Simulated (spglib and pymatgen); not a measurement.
Space group P2₁/c (No. 14); a = 8.2858 Å, b = 7.1240 Å, c = 12.4482 Å, α = 90.00°, β = 120.18°, γ = 90.00°

```csv
atom,site,symmetry,x,y,z
Cs,4e,1,0.3209,0.9953,0.1076
Cu,2c,-1,0.0000,0.0000,0.5000
Cu,4e,1,0.0087,0.7366,0.2560
Sn,2d,-1,0.5000,0.0000,0.5000
F,4e,1,0.0245,0.2948,0.1065
F,4e,1,0.0632,0.6806,0.1278
F,4e,1,0.0504,0.4833,0.3149
F,4e,1,0.6494,0.2750,0.0964
F,4e,1,0.3418,0.1721,0.3572
F,4e,1,0.3379,0.4591,0.0754
```

Task: With the formal charges Cs +1, Cu +2, Sn +4, F -1, give the electrostatic site potentials and the Ewald energy per formula unit.

Result: Ewald energy -217.79 eV per Cs2Cu3SnF12 (-21014 kJ/mol). Potentials: Cs (4e) -8.55 V, Cu (2c) -22.53 V, Cu (4e) -22.38 V, Sn (2d) -34.30 V, F (4e at 0.024, 0.295, 0.107) 10.97 V, F (4e at 0.063, 0.681, 0.128) 11.12 V, F (4e at 0.050, 0.483, 0.315) 10.98 V, F (4e at 0.649, 0.275, 0.096) 13.44 V, F (4e at 0.342, 0.172, 0.357) 13.36 V, F (4e at 0.338, 0.459, 0.075) 13.47 V (zero of potential: the cell average). This is the point-charge term alone, without repulsion, polarisation or covalency.

Structure: Materials Project mp-1194546, relaxed with DFT. (spglib and pymatgen; tolerance 0.01 Å.)
